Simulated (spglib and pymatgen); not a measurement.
This cell was written in a non-standard basis with a shifted origin.

```xyz
2
Lattice="-1.7585 5.9975 5.4432 -2.5777 -5.0943 -3.6327 1.3183 -4.5075 -0.9174" Properties=species:S:1:pos:R:3 pbc="T T T"
Bi    -1.0622    -5.2134    -2.4180
In    -1.2970    -0.9411     1.2118
```

Task: What is the symmetry of this crystal? Give space group, standard cell and sites.

Result: Cubic, point group -43m, Pearson symbol cF8, zinc blende structure; the primitive cell holds 2 atoms. Sites, in one of the equivalent choices of origin:

Space group F-43m (No. 216); a = b = c = 6.7671 Å, α = β = γ = 90.00°

```csv
atom,site,symmetry,x,y,z
In,4a,-43m,0.0000,0.0000,0.0000
Bi,4c,-43m,0.2500,0.2500,0.2500
```

Coordinates from mp-1001833 of the Materials Project (computed, not measured). By spglib and pymatgen, symprec 0.01 Å.
